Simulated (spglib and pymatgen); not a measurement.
Space group Pnma (No. 62); a = 6.890 Å, b = 4.082 Å, c = 7.990 Å, α = β = γ = 90.00°

```tsv
atom	site	symmetry	x	y	z
Y	4c	.m.	0.0328	0.2500	0.6852
Zn	4c	.m.	0.1426	0.2500	0.0648
Rh	4c	.m.	0.2614	0.2500	0.3792
```

Question: Expand the sites to the full conventional cell.

Answer: 12 atoms, in fractional coordinates:

| atom | x | y | z |
|---|---|---|---|
| Y | 0.0328 | 0.2500 | 0.6852 |
| Y | 0.4672 | 0.7500 | 0.1852 |
| Y | 0.5328 | 0.2500 | 0.8148 |
| Y | 0.9672 | 0.7500 | 0.3148 |
| Zn | 0.1426 | 0.2500 | 0.0648 |
| Zn | 0.3574 | 0.7500 | 0.5648 |
| Zn | 0.6426 | 0.2500 | 0.4352 |
| Zn | 0.8574 | 0.7500 | 0.9352 |
| Rh | 0.2386 | 0.7500 | 0.8792 |
| Rh | 0.2614 | 0.2500 | 0.3792 |
| Rh | 0.7386 | 0.7500 | 0.6208 |
| Rh | 0.7614 | 0.2500 | 0.1208 |

Structure: Materials Project mp-1207608, relaxed with DFT. Analysis: spglib and pymatgen, 0.01 Å.
